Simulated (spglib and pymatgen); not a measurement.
**Na₃CrCl₆ in P-31c**

Space group P-31c (No. 163); a = 6.783 Å, b = 6.783 Å, c = 11.974 Å, α = 90.00°, β = 90.00°, γ = 120.00°

```
atom  site  symmetry       x       y       z
----  ----  --------  ------  ------  ------
Na      2a       3.2  0.0000  0.0000  0.2500
Na      4f       3..  0.6667  0.3333  0.0431
Cr      2c       3.2  0.3333  0.6667  0.2500
Cl     12i         1  0.0568  0.3792  0.1338
```

**Question.** Do the factor-group analysis of the Γ-point phonons.

**Answer.** Point group -3m, 20 atoms in the primitive cell, 60 modes. Γ = 4A1g + 6A2g + 10Eg + 4A1u + 6A2u + 10Eu. Acoustic: A2u + Eu. IR active: 5A2u + 9Eu. Raman active: 4A1g + 10Eg. Silent: 6A2g + 4A1u. (Labels as in phonopy's character tables, standard setting.)

**Question.** Can this crystal be polar, piezoelectric or chiral, and how many independent tensor components has it?

**Answer.** 
```
Quantity                                                                                               Value
------------------------  ----------------------------------------------------------------------------------
Point group                                                                                              -3m
Centre of inversion                                                                                      yes
Chiral (Sohncke) group                                                                                    no
Spontaneous polarisation                                                                           forbidden
Dielectric tensor                                                      2 independent; non-zero ε11, ε22, ε33
Piezoelectric tensor                                                                                all zero
Elastic tensor            6 independent; non-zero C11, C12, C13, C15, C22, C23, C25, C33, C44, C46, C55, C66
```

(Cartesian frame: a along x, b in the xy plane; Voigt indices.)

The structure is the DFT-relaxed one (GGA, GGA+U or r2SCAN) of Materials Project entry mp-28360. (spglib and pymatgen; tolerance 0.01 Å.)
